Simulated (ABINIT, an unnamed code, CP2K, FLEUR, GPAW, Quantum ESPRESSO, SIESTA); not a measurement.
# Code comparison for FeN2 (P1, 6 atoms in the cell)

Self-consistent single point, at a second geometry (lattice scaled by 0.98). First geometry:

```yaml
crystal:
  lattice:
    - [3.87171, 0.00000, 0.00000]
    - [0.00000, 4.62945, 0.00000]
    - [0.00000, 0.00000, 2.57668]
  atoms:
    - { symbol: Fe, position: [0.01576, 0.00887, 0.52611] }
    - { symbol: Fe, position: [0.50031, 0.49290, 0.01579] }
    - { symbol: N, position: [0.85799, 0.40639, 0.50679] }
    - { symbol: N, position: [0.15640, 0.59066, 0.47330] }
    - { symbol: N, position: [0.34115, 0.09805, 0.00404] }
    - { symbol: N, position: [0.62839, 0.90312, 0.97397] }
```

Shared settings, as the unnamed code writes them: kpoints.mp_grid.grid = 5 4 7; scf.occupations.method = fermi_dirac; scf.occupations.width = 0.1 eV. Potentials and cutoffs stand in the table.

```tsv
code	model	ΔF from the first geometry (meV/atom)	pressure (GPa)	largest force (eV/Å)	cutoff
CP2K	LDA (Pade form), GPW, DZVP-MOLOPT-SR-GTH basis, GTH-PADE potentials (GTH_POTENTIALS)	-32.2	-0.77	3.653	grid 600 Ry
SIESTA	LDA PW92, numerical atomic orbitals DZP, PseudoDojo LDA standard norm-conserving potentials (rewritten from UPF to PSML)	-29.3	0.60	3.703	grid 400 Ry
GPAW	LDA (Perdew-Wang 92), GPAW PAW datasets LDA (gpaw-data 1.0.1)	-30.0	–	3.955	950 eV
ABINIT	LDA (PW92), PAW (JTH v2.0 LDA PAW)	-35.9	-2.55	3.798	30 Ha
FLEUR	LDA (Perdew-Zunger), all-electron FLAPW (FLEUR), scalar-relativistic valence	-31.0	–	–	Kmax 4.7 1/bohr
unnamed code	LDA (PW92), PAW files made with PBE	-36.6	-3.21	3.784	420 eV
Quantum ESPRESSO	LDA (PZ), PSlibrary ultrasoft (LDA) pseudopotentials	-27.9	0.80	3.786	55 Ry
```

For the unnamed code (by 0.4 GPa) the energy change implies a higher mean pressure, against the two pressures, than for the other programs: a sign of finite-basis (Pulay) stress.

Size of the force on each atom (eV/Å): Sizes of forces hide their directions.

| code | Fe1 | Fe2 | N3 | N4 | N5 | N6 |
|---|---|---|---|---|---|---|
| CP2K | 3.641 | 1.430 | 2.219 | 3.279 | 3.653 | 0.815 |
| SIESTA | 3.703 | 1.460 | 2.096 | 3.254 | 3.542 | 0.716 |
| GPAW | 3.729 | 1.468 | 2.486 | 3.538 | 3.955 | 1.019 |
| ABINIT | 3.644 | 1.446 | 2.369 | 3.381 | 3.798 | 0.939 |
| unnamed code | 3.590 | 1.424 | 2.388 | 3.375 | 3.784 | 0.958 |
| Quantum ESPRESSO | 3.786 | 1.486 | 2.239 | 3.345 | 3.747 | 0.827 |

A dash marks a value that a program does not give, or that is left out as unsure.

On the unnamed code's run: spin polarisation is off, so a magnetic state, if there is one, cannot be reached.

The spread over the programs that give each value: ΔF from the first geometry within 8.7 meV/atom; pressure within 4.01 GPa; largest force within 0.302 eV/Å.

CP2K and SIESTA use small atom-centred bases, whose incompleteness enters pressures, forces and empty levels differently from a plane-wave cutoff. FLEUR treats all electrons, but the usual bases taken here (sphere radii, linearisation, local orbitals, empty states) were not tested for convergence, so the values are no reference for the others. The unnamed code's pressure is given at a fixed set of plane waves, as the other plane-wave codes print theirs; with its correction for the finite basis it is -2.40 GPa (the shift of 0.81 GPa shows how far the cutoff is from converged). The pressure of GPAW is left out: its cutoff lies under the one at which its stress was checked. The same LDA comes in different parametrisations, which differ slightly. In the pressure, CP2K (by 1.78), SIESTA (by 3.15) and Quantum ESPRESSO (by 3.35) lie more than 1 GPa from the median of the plane-wave programs.

The shared mesh is coarse (it stands for a supercell whose shortest vector is 18 Å), so the values are not converged in it.

The starting cell comes from a database of computed structures (which also holds hypothetical and non-ambient phases and stackings), without a prior relaxation at this level. Its atoms were displaced at random from the sites of space group no. 58. For this run, on top of that: lattice scaled by 0.98.

Keys are those of the unnamed code.
